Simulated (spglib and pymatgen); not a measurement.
Space group Fm-3m (No. 225); a = 11.375 Å, b = 11.375 Å, c = 11.375 Å, α = 90.00°, β = 90.00°, γ = 90.00°

```
atom  site  symmetry       x       y       z
----  ----  --------  ------  ------  ------
K       4b      m-3m  0.5000  0.5000  0.5000
Cs      8c      -43m  0.2500  0.2500  0.2500
Tb      4a      m-3m  0.0000  0.0000  0.0000
Cl     24e      4m.m  0.0000  0.0000  0.2332
```

Task: With the formal charges Cs +1, K +1, Tb +3, Cl -1, give the electrostatic site potentials and the Ewald energy per formula unit.

Result: Ewald energy -70.39 eV per Cs2KTbCl6 (-6792 kJ/mol). Potentials: K (4b) -9.80 V, Cs (8c) -6.80 V, Tb (4a) -21.83 V, Cl (24e) 8.65 V (zero of potential: the cell average). This is the point-charge term alone, without repulsion, polarisation or covalency.

Structure: Materials Project mp-580631, relaxed with DFT. Worked out with spglib and pymatgen to 0.01 Å.
